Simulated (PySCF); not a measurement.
Gas-phase reaction: 6 C₂H₅ + C₆H₆ = 6 C₃H₆ (cyclic)

Method: PySCF energies (xtb for GFN2) plus ideal-gas RRHO corrections (1 bar). The comparison is the NASA 1993 polynomial table, which mixes measured and estimated data. S°(298 K) at PBE0/def2-TZVP differs from the NASA 1993 table for C₂H₅ (+9 J/mol/K); whether the harmonic model or the table's entry is off was not settled. † marks an energy on the PBE0/def2-TZVP geometry and frequencies; other levels use their own. CCSD(T) freezes the core. 6-31G* has spherical d functions here. Open shells (unrestricted): C₂H₅ (multiplicity 2); the rest are closed-shell singlets. GFN2 has no spin-polarisation term. B3LYP is the form with VWN-RPA correlation. CCSD(T) isn't extrapolated to the basis-set limit. The harmonic model lacks anharmonicity and excited electronic states, which grow with temperature; levels with a mode under 35 cm⁻¹ are left out. Internal rotation in C₂H₅ is treated as a harmonic vibration of one conformer, which makes the entropy rough. The table's entry may be an old estimate for C₂H₅ (not checked at source).

```tsv
level	ΔH°(298 K), kJ	minus table	ΔG°(2500 K), kJ
table	-475.0	-	333.4
B3LYP/6-31G*	-405.0	70.0	627.7
CCSD(T)/def2-SVP†	-470.0	5.0	575.8
GFN2-xTB	-975.2	-500.2	148.1
HF/6-31G*	-106.0	369.0	923.9
HF/def2-TZVP†	-93.9	381.1	952.0
M06-2X/def2-TZVP†	-557.7	-82.7	488.1
PBE/def2-TZVP†	-474.3	0.7	571.6
ωB97X-V/def2-TZVP†	-531.4	-56.4	514.4
```
